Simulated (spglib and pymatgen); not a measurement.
This cell was written in a non-standard basis with a shifted origin.

```yaml
crystal:
  lattice:
    - [13.04789, 7.98584, -6.46145]
    - [-3.60041, -6.99017, 9.86529]
    - [-3.15598, -4.50185, -4.34164]
  atoms:
    - { symbol: Al, position: [0.41782, 0.28542, 0.94591] }
    - { symbol: Al, position: [0.05612, 0.57928, 0.58421] }
    - { symbol: Al, position: [0.05612, 0.07928, 0.05929] }
    - { symbol: Al, position: [0.41782, 0.78542, 0.42099] }
    - { symbol: Cl, position: [0.57257, 0.88138, 0.80925] }
    - { symbol: Cl, position: [0.99092, 0.34677, 0.56164] }
    - { symbol: Cl, position: [0.99092, 0.84677, 0.95146] }
    - { symbol: Cl, position: [0.47889, 0.27001, 0.27003] }
    - { symbol: Cl, position: [0.13451, 0.96810, 0.58068] }
    - { symbol: Cl, position: [0.99505, 0.09469, 0.73517] }
    - { symbol: Cl, position: [0.48302, 0.01793, 0.44356] }
    - { symbol: Cl, position: [0.33943, 0.39660, 0.42452] }
    - { symbol: Cl, position: [0.90137, 0.98332, 0.13805] }
    - { symbol: Cl, position: [0.57257, 0.38138, 0.86715] }
    - { symbol: Cl, position: [0.99505, 0.59469, 0.78619] }
    - { symbol: Cl, position: [0.47889, 0.77001, 0.21901] }
    - { symbol: Cl, position: [0.33943, 0.89660, 0.78560] }
    - { symbol: Cl, position: [0.13451, 0.46810, 0.21960] }
    - { symbol: Cl, position: [0.90137, 0.48332, 0.19595] }
    - { symbol: Cl, position: [0.48302, 0.51793, 0.05374] }
    - { symbol: Eu, position: [0.23697, 0.93235, 0.34722] }
    - { symbol: Eu, position: [0.23697, 0.43235, 0.65798] }
```

### Question
What is the symmetry of this crystal? Give space group, standard cell and sites.

### Answer
Monoclinic, point group 2/m, Pearson symbol mP22; the primitive cell holds 22 atoms. Sites, in one of the equivalent choices of origin:

Space group P2/c (No. 13); a = 7.2633 Å, b = 7.0055 Å, c = 12.6154 Å, α = γ = 90.00°, β = 94.63°

```
atom  site  symmetry       x       y       z
----  ----  --------  ------  ------  ------
Eu      2f         2  0.5000  0.1554  0.7500
Al      4g         1  0.3192  0.2625  0.0778
Cl      4g         1  0.6025  0.1805  0.1118
Cl      4g         1  0.2540  0.6949  0.4105
Cl      4g         1  0.1644  0.0290  0.1366
Cl      4g         1  0.2581  0.5255  0.1543
```

Coordinates from mp-30022 of the Materials Project (computed, not measured). By spglib and pymatgen, symprec 0.01 Å.
